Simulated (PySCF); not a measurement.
Diethyl selenide, C4H10Se, SMILES CC[Se]CC (GFN2-xTB optimised geometry):

```
15

C      1.385    -2.171     0.318
C      0.844    -0.791     0.000
Se    -1.136    -0.791     0.000
C     -1.409     1.164     0.000
C     -1.008     1.829    -1.301
H      1.046    -2.497     1.299
H      1.045    -2.895    -0.420
H      2.474    -2.153     0.313
H      1.153    -0.060     0.750
H      1.172    -0.461    -0.987
H     -0.842     1.560     0.846
H     -2.474     1.296     0.196
H     -1.558     1.398    -2.135
H      0.057     1.710    -1.490
H     -1.229     2.895    -1.255
```

Computed with B3LYP/def2-TZVP run with PySCF.

What are the frontier orbital energies and the dipole moment?

HOMO-2 -8.70 eV, HOMO-1 -7.95 eV, HOMO -5.73 eV, LUMO 0.12 eV, LUMO+1 0.83 eV; dipole moment 1.64 D.

On the same geometry PBE/def2-TZVP (PySCF) gives HOMO-2 -7.69 eV, HOMO-1 -7.02 eV, HOMO -4.81 eV, LUMO -0.51 eV, LUMO+1 0.32 eV; dipole moment 1.62 D.

Meta-Löwdin charges at B3LYP/def2-TZVP: C1 -0.32, C2 -0.26, Se3 0.05, C4 -0.26, C5 -0.33, H6 0.12, H7 0.11, H8 0.12, H9 0.11, H10 0.11, H11 0.11, H12 0.12, H13 0.12, H14 0.11, H15 0.11.
